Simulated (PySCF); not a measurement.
Input for PySCF: D3(BJ) and D4 dispersion corrections on CH3FOPb (SMILES C[O][Pb][F]), a point of a torsion scan.

```python
from pyscf import gto
from pyscf.dispersion import dftd3, dftd4

mol = gto.M(
    atom='''
    C    -1.04910458   -0.08614662    0.16899142
    O     0.06766289    0.73298940    0.26256691
    Pb    2.09189689    1.01136483    0.00144247
    F     2.85405323   -0.79929724   -0.78080222
    H    -0.79828333   -1.07461087   -0.22936245
    H    -1.79220649    0.38093053   -0.48825559
    H    -1.49737546   -0.20948890    1.16204500
    ''',
    basis='def2-svp',
    charge=0, spin=0, verbose=0, max_memory=1800)
d3, d4 = {}, {}
for xc in ['hf', 'pbe', 'blyp', 'revpbe', 'tpss', 'r2scan', 'b3lyp', 'pbe0', 'bhlyp', 'camb3lyp', 'b2plyp']:
    d3[xc] = float(dftd3.DFTD3Dispersion(mol, xc=xc, version='d3bj', atm=False).get_dispersion()['energy'])
    print(f'D3(BJ) {xc:10s} {d3[xc]:14.8f} Eh')
for xc in ['hf', 'pbe', 'blyp', 'revpbe', 'tpss', 'r2scan', 'b3lyp', 'pbe0', 'bhlyp', 'camb3lyp', 'b2plyp']:
    d4[xc] = float(dftd4.DFTD4Dispersion(mol, xc={'camb3lyp': 'cam-b3lyp'}.get(xc, xc), atm=True).get_dispersion()['energy'])
    print(f'D4     {xc:10s} {d4[xc]:14.8f} Eh')
```

Program output:

```
D3(BJ) hf            -0.03229278 Eh
D3(BJ) pbe           -0.00392646 Eh
D3(BJ) blyp          -0.00882023 Eh
D3(BJ) revpbe        -0.00956885 Eh
D3(BJ) tpss          -0.00513155 Eh
D3(BJ) r2scan        -0.00111297 Eh
D3(BJ) b3lyp         -0.00731150 Eh
D3(BJ) pbe0          -0.00357700 Eh
D3(BJ) bhlyp         -0.00611713 Eh
D3(BJ) camb3lyp      -0.00355833 Eh
D3(BJ) b2plyp        -0.00366689 Eh
D4     hf            -0.01524668 Eh
D4     pbe           -0.00442977 Eh
D4     blyp          -0.00962814 Eh
D4     revpbe        -0.01277603 Eh
D4     tpss          -0.00595736 Eh
D4     r2scan        -0.00103855 Eh
D4     b3lyp         -0.00721648 Eh
D4     pbe0          -0.00376699 Eh
D4     bhlyp         -0.00601813 Eh
D4     camb3lyp      -0.00388237 Eh
D4     b2plyp        -0.00308135 Eh
```

The run finished.

Cost: around 0.020 core-seconds (rough).
